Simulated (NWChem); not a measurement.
```tsv
	SMILES	formula	geometry optimised at
A	N[SiH2]Cl	SiNH4Cl	B3LYP/6-31G* (spherical d)
B	N[SiH](Cl)F	SiNH3ClF	B3LYP/6-31G* (spherical d)
C	C[O][Mg][SH]	CH4MgOS	PBE0/def2-SVP
D	Cl[SiH](Br)N	SiNH3BrCl	B3LYP/6-31G* (spherical d)
```

Problem. Rank by lowest singlet excitation energy, lowest first, as NWChem gives it at PBE0/def2-SVPD, TDA. Flexible species stand in one conformer each, which need not be the lowest.

Solution. C (4.52 eV), D (6.59 eV), A (6.87 eV), B (7.26 eV)
